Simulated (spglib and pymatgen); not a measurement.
## Sm(CoB)2: a form to analyse

```cif
data_B4Co4Sm2
_chemical_formula_sum 'Sm2 Co4 B4'
_space_group_name_H-M_alt 'I4/mmm'
_space_group_IT_number 139
_space_group_name_Hall '-I 4 2'
_cell_length_a 3.55528
_cell_length_b 3.55528
_cell_length_c 9.71209
_cell_angle_alpha 90.000
_cell_angle_beta 90.000
_cell_angle_gamma 90.000
loop_
_atom_site_label
_atom_site_type_symbol
_atom_site_symmetry_multiplicity
_atom_site_Wyckoff_symbol
_atom_site_fract_x
_atom_site_fract_y
_atom_site_fract_z
_atom_site_occupancy
Sm1 Sm 2 a 0.00000 0.00000 0.00000 1
Co1 Co 4 d 0.00000 0.50000 0.25000 1
B1 B 4 e 0.00000 0.00000 0.33920 1
```

### Question
Which lines does a powder of this crystal give with Cu Kα radiation (λ = 1.54184 Å)?

### Answer
Simulated powder pattern, Cu Kα, λ = 1.54184 Å (kinematic, ideal powder, no thermal factors, no anomalous dispersion; the 30 strongest lines at most, above 1 %, up to 2θ = 90°):

```tsv
2θ (°)	I/Imax (%)	hkl
26.70	82	(101)
35.72	1.7	(110)
37.02	31	(004)
37.58	47	(103)
40.40	100	(112)
51.40	28	(200)
53.78	13	(105)
58.85	19	(211)
65.02	23	(204)
65.39	18	(213)
69.01	22	(116)
73.23	4.7	(107)
75.66	8.4	(220)
77.60	8.7	(215)
78.84	3.3	(008)
81.89	3.7	(301)
87.36	10	(224)
87.69	4.1	(303)
89.47	19	(312)
```

The structure is the DFT-relaxed one (GGA, GGA+U or r2SCAN) of Materials Project entry mp-4073. Worked out with spglib and pymatgen to 0.01 Å.
